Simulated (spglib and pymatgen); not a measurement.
## Sc₃B₂Ir₅: a form to analyse

A powder of Sc₃B₂Ir₅ is tetragonal.

Simulated powder pattern, Co Kα, λ = 1.79026 Å (kinematic, ideal powder, no thermal factors, no anomalous dispersion; the 18 strongest lines at most, above 1 %, up to 2θ = 90°):

| 2θ (°) | I/Imax (%) |
|---|---|
| 24.11 | 48 |
| 34.04 | 100 |
| 34.36 | 38 |
| 39.36 | 54 |
| 42.15 | 59 |
| 43.88 | 28 |
| 45.30 | 88 |
| 46.45 | 32 |
| 49.15 | 88 |
| 49.38 | 59 |
| 53.00 | 62 |
| 56.67 | 26 |
| 57.86 | 47 |
| 61.34 | 39 |
| 71.67 | 24 |
| 82.68 | 26 |
| 83.50 | 27 |
| 88.98 | 29 |

**Question.** What lattice and cell parameters give these lines?

**Answer.** Centring P, a = b = 9.583 Å, c = 3.058 Å, α = β = γ = 90.00°. Lines: 24.11° (210), 34.04° (001), 34.36° (310), 39.36° (320), 42.15° (211), 43.88° (400), 45.30° (410), 46.45° (221), 49.15° (311), 49.38° (420), 53.00° (321), 56.67° (401), 57.86° (411), 61.34° (421), 71.67° (002), 82.68° (710)+(550), 83.50° (541), 88.98° (412). The structure behind the pattern has space group P4/mbm (No. 127); the lines alone need not fix it.

Coordinates from mp-1209011 of the Materials Project (computed, not measured). By spglib and pymatgen, symprec 0.01 Å.
